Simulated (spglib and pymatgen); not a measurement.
Space group R-3, hexagonal axes (No. 148); a = b = 9.3909 Å, c = 10.8930 Å, α = β = 90.00°, γ = 120.00°

| atom | site | symmetry | x | y | z |
|---|---|---|---|---|---|
| Ho | 18f | 1 | 0.2667 | 0.0409 | 0.2940 |
| Sc | 3b | -3. | 0.0000 | 0.0000 | 0.5000 |
| Sc | 3a | -3. | 0.0000 | 0.0000 | 0.0000 |
| O | 18f | 1 | 0.1581 | 0.1860 | 0.3785 |
| O | 18f | 1 | 0.2105 | 0.0269 | 0.0969 |

### Question
Can this crystal be polar, piezoelectric or chiral, and how many independent tensor components has it?

### Answer
```
Property                                                                                                              Value
------------------------  -------------------------------------------------------------------------------------------------
Point group                                                                                                              -3
Centre of inversion                                                                                                     yes
Chiral (Sohncke) group                                                                                                   no
Spontaneous polarisation                                                                                          forbidden
Dielectric tensor                                                                     2 independent; non-zero ε11, ε22, ε33
Piezoelectric tensor                                                                                               all zero
Elastic tensor            7 independent; non-zero C11, C12, C13, C14, C15, C22, C23, C24, C25, C33, C44, C46, C55, C56, C66
```

(Cartesian frame: a along x, b in the xy plane; Voigt indices.)

The structure is the DFT-relaxed one (GGA, GGA+U or r2SCAN) of Materials Project entry mp-13840. Analysis: spglib and pymatgen, 0.01 Å.
